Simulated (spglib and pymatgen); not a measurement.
**ScGa₅Fe: one structure**

Given:

```cif
data_FeGa5Sc
_chemical_formula_sum 'Sc1 Ga5 Fe1'
_space_group_name_H-M_alt 'P 1'
_space_group_IT_number 1
_cell_length_a 4.10924
_cell_length_b 4.10924
_cell_length_c 6.59156
_cell_angle_alpha 90.000
_cell_angle_beta 90.000
_cell_angle_gamma 90.000
loop_
_space_group_symop_operation_xyz
  'x, y, z'
loop_
_atom_site_label
_atom_site_type_symbol
_atom_site_fract_x
_atom_site_fract_y
_atom_site_fract_z
_atom_site_occupancy
Sc1 Sc 0.00000 0.00000 0.00000 1
Ga1 Ga 0.00000 0.50000 0.30604 1
Ga2 Ga 0.00000 0.50000 0.69396 1
Ga3 Ga 0.50000 0.00000 0.30604 1
Ga4 Ga 0.50000 0.00000 0.69396 1
Ga5 Ga 0.50000 0.50000 0.00000 1
Fe1 Fe 0.00000 0.00000 0.50000 1
```

### Question
What is the symmetry of this crystal? Give space group, standard cell and sites.

### Answer
Tetragonal, point group 4/mmm, Pearson symbol tP7; the primitive cell holds 7 atoms. Sites, in one of the equivalent choices of origin:

Space group P4/mmm (No. 123); a = 4.109 Å, b = 4.109 Å, c = 6.592 Å, α = 90.00°, β = 90.00°, γ = 90.00°

| atom | site | symmetry | x | y | z |
|---|---|---|---|---|---|
| Sc | 1a | 4/mmm | 0.0000 | 0.0000 | 0.0000 |
| Ga | 4i | 2mm. | 0.0000 | 0.5000 | 0.3060 |
| Ga | 1c | 4/mmm | 0.5000 | 0.5000 | 0.0000 |
| Fe | 1b | 4/mmm | 0.0000 | 0.0000 | 0.5000 |

The structure is the DFT-relaxed one (GGA, GGA+U or r2SCAN) of Materials Project entry mp-1025241. Worked out with spglib and pymatgen to 0.01 Å.
